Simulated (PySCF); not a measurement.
Gas-phase reaction: SF6 → SF5 + F

Computed with PySCF and rigid-rotor harmonic-oscillator thermochemistry at 1 bar. 'Table' is the NASA 1993 thermochemical table (part measured, part estimated). After a fit of one offset per element over all species, the range-separated, M06-2X, PBE0/def2-QZVP and CCSD(T)/def2-TZVPP enthalpies, where run, lie to one side of the table for SF5 (+45 kJ/mol): a fault of the table's entry, another state or a shared error of the levels is possible; this was not checked at source. † marks an energy on the PBE0/def2-TZVP geometry and frequencies. MP2 freezes the core. Open shells (unrestricted): SF5 (multiplicity 2), F (multiplicity 2); the rest are closed-shell singlets. Spin-orbit splitting is ignored; it lowers the true energy and changes the entropy of F. MP2 isn't extrapolated to the basis-set limit. The table's entry may be an old estimate for SF5 (not checked at source).

| level | ΔH°(298 K), kJ |
|---|---|
| table | 391.4 |
| M06-2X/def2-TZVP† | 441.8 |
| MP2/def2-TZVPP† | … |
| PBE0/def2-QZVP† | … |
| PBE0/def2-SVP† | … |
| ωB97X-V/def2-TZVP† | 430.4 |

Question: Some entries are withheld; supply them.

Answer: 
- MP2/def2-TZVPP†, ΔH°(298 K), kJ: 463.5
- PBE0/def2-QZVP†, ΔH°(298 K), kJ: 412.7
- PBE0/def2-SVP†, ΔH°(298 K), kJ: 406.5
